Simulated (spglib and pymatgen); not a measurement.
Simulated powder pattern, Co Kα, λ = 1.79026 Å (kinematic, ideal powder, no thermal factors, no anomalous dispersion; the 14 strongest lines at most, above 1 %, up to 2θ = 90°):

```csv
2θ (°),I/Imax (%)
28.90,100
29.68,93
41.33,26
43.58,22
51.70,56
53.14,35
59.88,15
61.62,16
67.83,15
68.24,15
76.92,14
83.02,10
84.16,17
86.06,15
```

Problem. To which candidate does the pattern belong?
A. BaY2F8, C2/m (No. 12), a = 6.9797 Å, b = 10.5126 Å, c = 4.2655 Å, α = γ = 90.00°, β = 99.75°
B. Rb3YF6, I4/mmm (No. 139), a = b = 7.1742 Å, c = 9.6462 Å, α = β = γ = 90.00°
C. Cs3YF6, Fm-3m (No. 225), a = b = c = 9.9112 Å, α = β = γ = 90.00°
D. YOF, R-3m, hexagonal axes (No. 166), a = b = 3.7957 Å, c = 18.8899 Å, α = β = 90.00°, γ = 120.00°

Solution. B, Rb3YF6, I4/mmm (No. 139), a = b = 7.1742 Å, c = 9.6462 Å, α = β = γ = 90.00°

Other candidates: YOF, DFT-relaxed, Materials Project mp-3637; Cs3YF6, DFT-relaxed, Materials Project mp-1113151; BaY2F8, DFT-relaxed, Materials Project mp-768240.

Structure: Materials Project mp-7617, relaxed with DFT. (spglib and pymatgen; tolerance 0.01 Å.)
